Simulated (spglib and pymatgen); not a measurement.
La$_{3}$IrO$_{7}$ in Cmcm

```cif
data_Ir4La12O28
_chemical_formula_sum 'La12 Ir4 O28'
_space_group_name_H-M_alt 'Cmcm'
_space_group_IT_number 63
_space_group_name_Hall '-C 2c 2'
_cell_length_a 11.24127
_cell_length_b 7.44738
_cell_length_c 7.62071
_cell_angle_alpha 90.000
_cell_angle_beta 90.000
_cell_angle_gamma 90.000
loop_
_space_group_symop_operation_xyz
  'x, y, z'
  '-x, -y, -z'
  '-x, -y, z+1/2'
  'x, y, -z+1/2'
  'x, -y, -z'
  '-x, y, z'
  '-x, y, -z+1/2'
  'x, -y, z+1/2'
  'x+1/2, y+1/2, z'
  '-x+1/2, -y+1/2, -z'
  '-x+1/2, -y+1/2, z+1/2'
  'x+1/2, y+1/2, -z+1/2'
  'x+1/2, -y+1/2, -z'
  '-x+1/2, y+1/2, z'
  '-x+1/2, y+1/2, -z+1/2'
  'x+1/2, -y+1/2, z+1/2'
loop_
_atom_site_label
_atom_site_type_symbol
_atom_site_symmetry_multiplicity
_atom_site_Wyckoff_symbol
_atom_site_fract_x
_atom_site_fract_y
_atom_site_fract_z
_atom_site_occupancy
La1 La 4 b 0.00000 0.50000 0.00000 1
La2 La 8 g 0.22080 0.18561 0.25000 1
Ir1 Ir 4 a 0.00000 0.00000 0.00000 1
O1 O 16 h 0.37434 0.31904 0.04261 1
O2 O 8 g 0.12988 0.46996 0.25000 1
O3 O 4 c 0.00000 0.09228 0.25000 1
```

Q: Do the factor-group analysis of the Γ-point phonons.

A: Point group mmm, 22 atoms in the primitive cell, 66 modes. Γ = 8Ag + 8B1g + 5B2g + 6B3g + 7Au + 10B1u + 12B2u + 10B3u. Acoustic: B1u + B2u + B3u. IR active: 9B1u + 11B2u + 9B3u. Raman active: 8Ag + 8B1g + 5B2g + 6B3g. Silent: 7Au. (Labels as in phonopy's character tables, standard setting.)

Coordinates from mp-1191066 of the Materials Project (computed, not measured). Analysis: spglib and pymatgen, 0.01 Å.
